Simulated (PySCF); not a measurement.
Gas-phase reaction: B2H6 + 3 F2 = 2 BF3 + 6 H

Computed with PySCF and rigid-rotor harmonic-oscillator thermochemistry at 1 bar. † marks an energy on the PBE0/def2-TZVP geometry and frequencies. MP2 freezes the core. Open shells (unrestricted): H (multiplicity 2); the rest are closed-shell singlets. MP2 isn't extrapolated to the basis-set limit.

PBE0/def2-SVP† gives ΔH°(298 K) = -1072 kJ.

### Question
What do ωB97M-V/def2-TZVP†, HF/def2-TZVP†, MP2/def2-SVP† give?

### Answer
ωB97M-V/def2-TZVP†: -1002 kJ; HF/def2-TZVP†: -1533 kJ; MP2/def2-SVP†: -1255 kJ. For scale, ΔH°(298 K) is -1072 kJ at this level, -1002 kJ at ωB97M-V/def2-TZVP†, and runs from -1533 to -207 kJ over the 20 levels computed.
